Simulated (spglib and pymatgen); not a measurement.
# Na3AuO3: one structure

This cell was written in a non-standard basis with a shifted origin.

```
CELL_PARAMETERS angstrom
     -9.33767    -9.33767     0.00000
     -9.33767    -9.33767    -4.50870
      0.00000    -9.33767     0.00000
ATOMIC_POSITIONS crystal
  Au 0.38919 0.61432 0.09691
  Au 0.38919 0.11432 0.86151
  Au 0.62459 0.11432 0.86151
  Au 0.62459 0.61432 0.62611
  Na 0.62680 0.61432 0.11520
  Na 0.15031 0.61432 0.57467
  Na 0.13329 0.61432 0.11520
  Na 0.86347 0.11432 0.86151
  Na 0.88049 0.11432 0.36800
  Na 0.38698 0.11432 0.35502
  Na 0.88049 0.61432 0.60782
  Na 0.13329 0.11432 0.35502
  Na 0.62680 0.11432 0.36800
  Na 0.86347 0.61432 0.14835
  Na 0.38698 0.61432 0.60782
  Na 0.15031 0.11432 0.86151
  O  0.17580 0.11432 0.07584
  O  0.40365 0.61432 0.86151
  O  0.61013 0.61432 0.86151
  O  0.83798 0.11432 0.64718
  O  0.39013 0.11432 0.64718
  O  0.83798 0.61432 0.41366
  O  0.61013 0.11432 0.65503
  O  0.39013 0.61432 0.30936
  O  0.17580 0.61432 0.30936
  O  0.62365 0.11432 0.07584
  O  0.40365 0.11432 0.06799
  O  0.62365 0.61432 0.41366
```

Question: What is the symmetry of this crystal? Give space group, standard cell and sites.

Answer: Tetragonal, point group 4/mmm, Pearson symbol tP28; the primitive cell holds 28 atoms. Sites, in one of the equivalent choices of origin:

Space group P4₂/mnm (No. 136); a = b = 9.3377 Å, c = 4.5087 Å, α = β = γ = 90.00°

```json
[
 {"atom": "Na", "site": "8i", "symmetry": "m..", "x": "0.1264", "y": "0.6199", "z": "0.0000"},
 {"atom": "Na", "site": "4f", "symmetry": "m.2m", "x": "0.1434", "y": "0.1434", "z": "0.0000"},
 {"atom": "Au", "site": "4f", "symmetry": "m.2m", "x": "0.3823", "y": "0.3823", "z": "0.0000"},
 {"atom": "O", "site": "4g", "symmetry": "m.2m", "x": "0.1032", "y": "0.1032", "z": "0.5000"},
 {"atom": "O", "site": "8i", "symmetry": "m..", "x": "0.1689", "y": "0.3832", "z": "0.0000"}
]
```

Coordinates from mp-768915 of the Materials Project (computed, not measured). By spglib and pymatgen, symprec 0.01 Å.
